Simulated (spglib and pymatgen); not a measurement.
TiCl3 structure problem

```cif
data_Cl6Ti2
_chemical_formula_sum 'Ti2 Cl6'
_space_group_name_H-M_alt 'P-31m'
_space_group_IT_number 162
_space_group_name_Hall '-P 3 2'
_cell_length_a 6.13848
_cell_length_b 6.13848
_cell_length_c 6.35004
_cell_angle_alpha 90.000
_cell_angle_beta 90.000
_cell_angle_gamma 120.000
loop_
_atom_site_label
_atom_site_type_symbol
_atom_site_symmetry_multiplicity
_atom_site_Wyckoff_symbol
_atom_site_fract_x
_atom_site_fract_y
_atom_site_fract_z
_atom_site_occupancy
Ti1 Ti 2 c 0.33333 0.66667 0.00000 1
Cl1 Cl 6 k 0.35695 0.35695 0.22193 1
```

List the strongest reflections for Cu Kα radiation (λ = 1.54184 Å).

Simulated powder pattern, Cu Kα, λ = 1.54184 Å (kinematic, ideal powder, no thermal factors, no anomalous dispersion; the 30 strongest lines at most, above 1 %, up to 2θ = 90°):

```json
[
 {"2θ (°)": "13.95", "I/Imax (%)": "67", "hkl": "(0001)"},
 {"2θ (°)": "16.68", "I/Imax (%)": "32", "hkl": "(1 0 -1 0)"},
 {"2θ (°)": "21.80", "I/Imax (%)": "19", "hkl": "(1 0 -1 1)"},
 {"2θ (°)": "28.10", "I/Imax (%)": "7.9", "hkl": "(0002)"},
 {"2θ (°)": "32.40", "I/Imax (%)": "100", "hkl": "(1 1 -2 1)+(2 -1 -1 1)"},
 {"2θ (°)": "32.86", "I/Imax (%)": "2.4", "hkl": "(1 0 -1 2)"},
 {"2θ (°)": "36.65", "I/Imax (%)": "3.0", "hkl": "(2 0 -2 1)"},
 {"2θ (°)": "40.90", "I/Imax (%)": "53", "hkl": "(1 1 -2 2)+(2 -1 -1 2)"},
 {"2θ (°)": "44.45", "I/Imax (%)": "7.1", "hkl": "(2 0 -2 2)"},
 {"2θ (°)": "45.12", "I/Imax (%)": "1.9", "hkl": "(2 1 -3 0)"},
 {"2θ (°)": "47.46", "I/Imax (%)": "6.6", "hkl": "(2 1 -3 1)+(3 -1 -2 1)"},
 {"2θ (°)": "51.58", "I/Imax (%)": "26", "hkl": "(3 0 -3 0)"},
 {"2θ (°)": "52.52", "I/Imax (%)": "26", "hkl": "(2 -1 -1 3)+(1 1 -2 3)"},
 {"2θ (°)": "53.70", "I/Imax (%)": "9.1", "hkl": "(3 0 -3 1)"},
 {"2θ (°)": "54.01", "I/Imax (%)": "3.0", "hkl": "(2 1 -3 2)+(3 -1 -2 2)"},
 {"2θ (°)": "55.50", "I/Imax (%)": "2.2", "hkl": "(2 0 -2 3)"},
 {"2θ (°)": "58.11", "I/Imax (%)": "4.5", "hkl": "(0004)"},
 {"2θ (°)": "59.76", "I/Imax (%)": "2.9", "hkl": "(3 0 -3 2)"},
 {"2θ (°)": "62.24", "I/Imax (%)": "11", "hkl": "(4 -2 -2 1)+(2 2 -4 1)"},
 {"2θ (°)": "63.05", "I/Imax (%)": "2.6", "hkl": "(3 1 -4 0)"},
 {"2θ (°)": "63.88", "I/Imax (%)": "2.3", "hkl": "(3 -1 -2 3)+(2 1 -3 3)"},
 {"2θ (°)": "64.93", "I/Imax (%)": "3.4", "hkl": "(4 -1 -3 1)+(3 1 -4 1)"},
 {"2θ (°)": "66.29", "I/Imax (%)": "3.6", "hkl": "(2 -1 -1 4)+(1 1 -2 4)"},
 {"2θ (°)": "67.83", "I/Imax (%)": "9.3", "hkl": "(4 -2 -2 2)+(2 2 -4 2)"},
 {"2θ (°)": "74.75", "I/Imax (%)": "2.1", "hkl": "(0005)"},
 {"2θ (°)": "76.70", "I/Imax (%)": "7.2", "hkl": "(2 2 -4 3)+(4 -2 -2 3)"},
 {"2θ (°)": "81.38", "I/Imax (%)": "8.9", "hkl": "(3 0 -3 4)"},
 {"2θ (°)": "82.13", "I/Imax (%)": "1.9", "hkl": "(1 1 -2 5)+(2 -1 -1 5)"},
 {"2θ (°)": "84.99", "I/Imax (%)": "7.9", "hkl": "(4 1 -5 1)+(5 -1 -4 1)"},
 {"2θ (°)": "85.24", "I/Imax (%)": "3.0", "hkl": "(5 -2 -3 2)+(3 2 -5 2)"}
]
```

Structure: Materials Project mp-567354, relaxed with DFT. Worked out with spglib and pymatgen to 0.01 Å.
